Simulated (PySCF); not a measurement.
Gas-phase reaction: SiO + 2 Si2H5 + 4 O → 5 H2SiO

Method: PySCF energies plus ideal-gas RRHO corrections (1 bar). † marks an energy on the PBE0/def2-TZVP geometry and frequencies; other levels use their own. MP2 freezes the core. Open shells (unrestricted): Si2H5 (multiplicity 2), O (multiplicity 3, electronic degeneracy 9); the rest are closed-shell singlets. Spin-orbit splitting is ignored; it lowers the true energy and changes the entropy of O. B3LYP is the form with VWN-RPA correlation. Si2H5, H2SiO: computed as isolated molecules; such fragments, hydroxides, amides, oligomers or adducts are transient or little studied in the gas. MP2 isn't extrapolated to the basis-set limit; its ΔH°(298 K) is -1715.4 kJ in def2-SVP and -1958.4 kJ in def2-TZVPP. The harmonic model lacks anharmonicity and excited electronic states, which grow with temperature; levels with a mode under 35 cm⁻¹ are left out. Internal rotation in Si2H5 is treated as a harmonic vibration of one conformer, which makes the entropy rough.

ΔH° and ΔS° at 298 K: B3LYP/def2-TZVP† -1813 kJ, -267 J/K; MP2/def2-TZVPP† -1958 kJ, -267 J/K; PBE/def2-SVP -1830 kJ, -267 J/K; PBE0/def2-TZVP -1726 kJ, -267 J/K; r2SCAN/def2-TZVP† -1804 kJ, -267 J/K.

### Question
With the heat capacities included, give log10 K (1 bar) at 600, 1200, 1400, 1800, 2500 K from B3LYP/def2-TZVP†, MP2/def2-TZVPP†, PBE/def2-SVP, PBE0/def2-TZVP, r2SCAN/def2-TZVP†.

### Answer
```csv
T (K),B3LYP/def2-TZVP†,MP2/def2-TZVPP†,PBE/def2-SVP,PBE0/def2-TZVP,r2SCAN/def2-TZVP†
600,143.4,156.0,144.9,135.8,142.6
1200,63.5,69.8,64.3,59.7,63.1
1400,52.0,57.4,52.7,48.7,51.7
1800,36.6,40.8,37.2,34.1,36.4
2500,21.4,24.5,21.9,19.6,21.3
```
